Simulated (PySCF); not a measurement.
Calculation: B3LYP-D3(BJ)/def2-TZVP // r2SCAN-D4/def2-SVP run with PySCF. Isolated molecules, 0 K electronic values unless said otherwise. One relaxed conformer stands for a flexible species; it need not be the lowest. B3LYP has the VWN-RPA correlation part, as in Gaussian. 

Reference species: [Cd(OCH3)2] (neutral, multiplicity 1).

```json
{
  "coordination_number": "2",
  "LUMO": "-1.83 eV",
  "mean_distance_from_the_central_atom_to_its_bonded_neighbours": "1.966 Å",
  "charge on the central atom (Mulliken)": "0.86 e"
}
```

Changed species: [Cd(OCH3)(Br)] (1 of 2 OCH3 replaced by Br; the reference has 0 of 2 OCH3 replaced by Br).

Problem. Give the shifts of the coordination number, LUMO, mean distance from the central atom to its bonded neighbours and charge on the central atom (Mulliken).

Solution. the coordination number hardly moves; the LUMO drops by 0.41 eV, to -2.24 eV; the mean distance from the central atom to its bonded neighbours rises by 0.221 Å, to 2.187 Å; the charge on the central atom (Mulliken) decreases by 0.07 e, to 0.79 e.
